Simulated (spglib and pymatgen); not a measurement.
## Dy₂Be₂GeO₇: one structure

Space group P-42₁m (No. 113); a = 7.4477 Å, b = 7.4477 Å, c = 4.8255 Å, α = 90.00°, β = 90.00°, γ = 90.00°

```
atom  site  symmetry       x       y       z
----  ----  --------  ------  ------  ------
Dy      4e       ..m  0.3419  0.1581  0.5060
Be      4e       ..m  0.6349  0.1349  0.0478
Ge      2a      -4..  0.0000  0.0000  0.0000
O       8f         1  0.0821  0.1714  0.7835
O       2c      2.mm  0.5000  0.0000  0.1874
O       4e       ..m  0.1420  0.3580  0.2816
```

**Question.** List the strongest reflections for Cu Kα radiation (λ = 1.54184 Å).

**Answer.** Simulated powder pattern, Cu Kα, λ = 1.54184 Å (kinematic, ideal powder, no thermal factors, no anomalous dispersion; the 30 strongest lines at most, above 1 %, up to 2θ = 90°):

```tsv
2θ (°)	d (Å)	I/Imax (%)	hkl
18.39	4.825	36	(001)
25.03	3.558	44	(111)
26.77	3.331	50	(210)
30.32	2.948	42	(201)
32.67	2.741	100	(211)
34.05	2.633	5.7	(220)
37.27	2.413	13	(002)
38.21	2.355	27	(310)
42.72	2.117	9.0	(311)
46.48	1.954	43	(212)
48.92	1.862	4.6	(400)
50.53	1.806	12	(410)
52.10	1.755	8.6	(330)
52.69	1.737	17	(401)
54.22	1.692	14	(411)
54.44	1.685	27	(312)
55.15	1.665	6.0	(420)
55.72	1.650	25	(331)
64.31	1.448	15	(213)
64.44	1.446	7.0	(412)
65.79	1.419	5.0	(332)
67.76	1.383	4.8	(520)
70.88	1.329	15	(521)
76.79	1.241	5.6	(600)
79.85	1.201	5.9	(413)
79.96	1.200	12	(522)
81.09	1.186	8.5	(333)
85.64	1.134	5.2	(214)
85.97	1.131	5.5	(541)
88.60	1.104	6.3	(602)
```

Structure: Materials Project mp-20778, relaxed with DFT. By spglib and pymatgen, symprec 0.01 Å.
